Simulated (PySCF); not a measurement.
B(AsH2)(OH)(OMe) (CH6AsBO2), SMILES COB(O)[AsH2].

Coordinates come from a r2SCAN-D4/def2-SVP optimisation. This is a generated structure with no PubChem entry under its InChIKey; it may be hypothetical. The values are those of a single conformer.

All values below come from PySCF with TDA-M06-2X/def2-SVPD.

Vertical excitations. Isolated molecule, no solvent.

Problem. Estimate the UV-visible absorptions. (An estimate is asked for; the answer gives what the named calculation found.)

Solution. 
```tsv
state	energy (eV)	λ (nm)	f	main pairs
S1	5.99	207	0.032	HOMO→LUMO 84 %
S2	6.53	190	0.047	HOMO→LUMO+2 82 %
S3	6.98	178	0.117	HOMO→LUMO+1 36 %, HOMO→LUMO+3 35 %, HOMO→LUMO+5 10 %
S4	7.34	169	0.141	HOMO→LUMO+5 39 %, HOMO→LUMO+4 33 %, HOMO→LUMO+1 14 %
S5	7.59	163	0.081	HOMO−1→LUMO 69 %
S6	7.76	160	0.044	HOMO→LUMO+4 37 %, HOMO→LUMO+5 16 %, HOMO→LUMO+1 9 %, HOMO→LUMO+6 8 %
S7	7.82	159	0.038	HOMO→LUMO+3 38 %, HOMO→LUMO+5 17 %, HOMO→LUMO+6 14 %, HOMO→LUMO+1 12 %
S8	8.13	153	0.013	HOMO−1→LUMO+1 33 %, HOMO−2→LUMO 25 %, HOMO−1→LUMO 14 %, HOMO−1→LUMO+3 9 %
S9	8.19	151	0.009	HOMO−2→LUMO 57 %, HOMO−1→LUMO+3 15 %, HOMO−1→LUMO+1 12 %
S10	8.31	149	0.022	HOMO−1→LUMO+2 61 %
T1	5.47	227	0	HOMO→LUMO 46 %, HOMO→LUMO+1 35 %, HOMO→LUMO+3 7 %
T2	5.70	218	0	HOMO→LUMO+2 75 %
T3	6.27	198	0	HOMO→LUMO 34 %, HOMO→LUMO+3 23 %, HOMO→LUMO+1 21 %
T4	6.77	183	0	HOMO→LUMO+5 53 %
```
Triplets are in the Tamm–Dancoff approximation.
